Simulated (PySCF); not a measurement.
Cl2H2NTi, SMILES [NH2][Ti]([Cl])[Cl] (connectivity only; charge and spin as stated), neutral, multiplicity 2. The structure is a stationary point at PBE-D3(BJ)/def2-SVP. The multiplicity is an assumed one; no other spin state was optimised. The isomer is the one that the SMILES or the coordinates give; other isomers of the formula were not compared. One conformer was computed; it need not be the lowest.

Calculation: PBE-D3(BJ)/def2-SVP (PySCF 2.14.0).

Harmonic wavenumbers (cm⁻¹): 88, 94, 130, 288, 372, 399, 493, 520, 719, 1424, 3439, 3540. Rotational constants (GHz): 4.282, 1.805, 1.270; symmetry number 2.

### Question
Work out the zero-point energy and the ideal-gas rigid-rotor harmonic-oscillator thermochemistry at 298.15 K and 1 atm.

### Answer
ZPE = ½ Σ hcν = ½ × 11508 cm⁻¹ = 16.45 kcal/mol. H − E(el) = 21.22 kcal/mol. Entropy in cal/(mol K): translation 40.61, rotation 26.51, vibration 15.32, spin 1.38, total 83.81. G − E(el) = -3.77 kcal/mol. Cp = 21.84 cal/(mol K). Modes under 150 cm⁻¹ make the vibrational entropy uncertain.
